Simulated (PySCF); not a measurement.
Gas-phase reaction: SeF6 + O2 = SeF4 + 2 FO

Energies from PySCF (xtb for GFN2), thermal terms from the rigid-rotor harmonic-oscillator model, ideal gas at 1 bar. † marks an energy on the PBE0/def2-TZVP geometry and frequencies; other levels use their own. MP2 freezes the core. 6-31G* has spherical d functions here. Open shells (unrestricted): O2 (multiplicity 3), FO (multiplicity 2, electronic degeneracy 4); the rest are closed-shell singlets. GFN2 has no spin-polarisation term. Spin-orbit splitting is ignored; it lowers the true energy and changes the entropy of FO. B3LYP is the form with VWN-RPA correlation. Se: all electrons, no relativistic terms. MP2 isn't extrapolated to the basis-set limit; its ΔH°(298 K) is 681.6 kJ in def2-SVP and 693.2 kJ in def2-TZVPP. The harmonic model lacks anharmonicity and excited electronic states, which grow with temperature; levels with a mode under 35 cm⁻¹ are left out. Warning, point group unlike the PBE0 one: SeF4 (GFN2-xTB).

ΔH° and ΔS° at 298 K: B3LYP/6-31G* 526 kJ, 224 J/K; B3LYP/def2-TZVP† 531 kJ, 227 J/K; BLYP/def2-TZVP† 481 kJ, 227 J/K; GFN2-xTB 477 kJ, 206 J/K; M06-2X/def2-TZVP† 639 kJ, 227 J/K; MP2/def2-SVP† 682 kJ, 227 J/K.

Q: With the heat capacities included, give log10 K (1 bar) at 600, 1400, 1600, 2000, 2500 K from B3LYP/6-31G*, B3LYP/def2-TZVP†, BLYP/def2-TZVP†, GFN2-xTB, M06-2X/def2-TZVP†, MP2/def2-SVP†.

A: 
| T (K) | B3LYP/6-31G* | B3LYP/def2-TZVP† | BLYP/def2-TZVP† | GFN2-xTB | M06-2X/def2-TZVP† | MP2/def2-SVP† |
|---|---|---|---|---|---|---|
| 600 | -34.1 | -34.4 | -30.0 | -30.9 | -43.8 | -47.5 |
| 1400 | -8.2 | -8.1 | -6.2 | -7.5 | -12.2 | -13.8 |
| 1600 | -5.8 | -5.7 | -4.1 | -5.3 | -9.2 | -10.6 |
| 2000 | -2.4 | -2.3 | -1.0 | -2.3 | -5.1 | -6.3 |
| 2500 | 0.2 | 0.4 | 1.4 | 0.1 | -1.9 | -2.8 |
